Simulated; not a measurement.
Habitual settings against a tight run: Rb2TiCl6 (P1, 9 atoms in the cell)

Self-consistent single point.

```
Rb2TiCl6
1.0
    0.00000     4.99644     4.99644
    4.99644     0.00000     4.99644
    4.99644     4.99644     0.00000
Rb Ti Cl
2 1 6
Direct
  0.26829   0.24551   0.24915
  0.75763   0.73978   0.75899
  0.00240   0.98010   0.00651
  0.74984   0.77078   0.22843
  0.20358   0.23629   0.78292
  0.24612   0.77411   0.74761
  0.77375   0.23902   0.23133
  0.76529   0.23494   0.76148
  0.23310   0.77947   0.23359
```

Method: PBEsol, default PAW files made with PBE (plane waves).

Base settings: basis.ecutwfc = 420 eV; kpoints.mp_grid.grid = 4 4 4; hamiltonian.xc = pbesol; hamiltonian.pseudopotentials = {kind: paw} (the program's default PAW files); scf.occupations.method = fixed.

Tight run (finer mesh or higher cutoff; not a proven limit): basis.ecutwfc: 420 eV → 590 eV; kpoints.mp_grid.grid: 4 4 4 → 6 6 6; scf.convergence.dr2_threshold: default (1e-07 eV) → 1e-09 eV. It gave top of the valence band (on the code's own zero) 2.47 eV; gap on the k-point mesh 1.95 eV; pressure -0.22 GPa; largest force (vector length) 0.883 eV/Å.

Quick runs, as changes from the base:
- A: the base itself
- B: basis.ecutwfc: 420 eV → 295 eV; scf.occupations.method: fixed → fermi_dirac; scf.occupations.width: default → 0.136 eV
- C: basis.ecutwfc: 420 eV → 210 eV; scf.occupations.method: fixed → methfessel_paxton; kpoints.mp_grid.shift: default → 0.5 0.5 0.5; scf.occupations.width: default → 0.272 eV
- D: basis.ecutwfc: 420 eV → 250 eV; kpoints.mp_grid.grid: 4 4 4 → 1 1 1
- E: basis.ecutwfc: 420 eV → 250 eV; kpoints.mp_grid.grid: 4 4 4 → 6 6 6; scf.occupations.method: fixed → methfessel_paxton; scf.occupations.width: default → 0.136 eV
- F: basis.ecutwfc: 420 eV → 210 eV; kpoints.mp_grid.grid: 4 4 4 → 2 2 2; scf.occupations.method: fixed → fermi_dirac; kpoints.mp_grid.shift: default → 0.5 0.5 0.5; scf.occupations.width: default → 0.2 eV

Energies are extrapolated to zero smearing width, which holds to low order in the width alone.

Gaps are read on each run's own mesh, which may miss the band edges.

The count of work is k-points × plane waves × bands × iterations; it is no time. 

Pressures in the table are the program's without its Pulay estimate, at a fixed set of plane waves; the tight run's value above holds the estimate.

The starting cell comes from a database of computed structures (which also holds hypothetical and non-ambient phases and stackings), without a prior relaxation at this level. Its atoms were displaced at random from the sites of space group no. 225.

| run | energy less tight (meV/atom) | pressure less tight (GPa) | largest miss in a force vector (eV/Å) | gap on the mesh less tight (eV) | count of work / tight |
|---|---|---|---|---|---|
| A | 0.3 | 0.00 | 0.001 | 0.000 | 0.16 |
| B | 28.5 | -1.33 | 0.022 | -0.005 | 0.093 |
| C | 666.4 | -17.24 | 0.232 | 0.002 | 0.050 |
| D | 542.9 | -0.58 | 0.568 | -0.053 | 0.0022 |
| E | 171.0 | -5.82 | 0.085 | -0.013 | 0.22 |
| F | 664.7 | -17.15 | 0.250 | 0.145 | 0.0074 |

Among the runs at the tight run's level, the energy misses run from 0.3 to 666.4 meV/atom.

Keys are those of the program.
